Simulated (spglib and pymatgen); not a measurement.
## Re3Pt in P6₃/mmc

Space group P6₃/mmc (No. 194); a = 5.564 Å, b = 5.564 Å, c = 4.413 Å, α = 90.00°, β = 90.00°, γ = 120.00°

| atom | site | symmetry | x | y | z |
|---|---|---|---|---|---|
| Re | 6h | mm2 | 0.1588 | 0.3176 | 0.2500 |
| Pt | 2d | -6m2 | 0.6667 | 0.3333 | 0.2500 |

Q: Do the factor-group analysis of the Γ-point phonons.

A: Point group 6/mmm, 8 atoms in the primitive cell, 24 modes. Γ = A1g + A2g + 2B1g + E1g + 3E2g + 2A2u + B1u + B2u + 3E1u + E2u. Acoustic: A2u + E1u. IR active: A2u + 2E1u. Raman active: A1g + E1g + 3E2g. Silent: A2g + 2B1g + B1u + B2u + E2u. (Labels as in phonopy's character tables, standard setting.)

Structure: Materials Project mp-862589, relaxed with DFT. By spglib and pymatgen, symprec 0.01 Å.
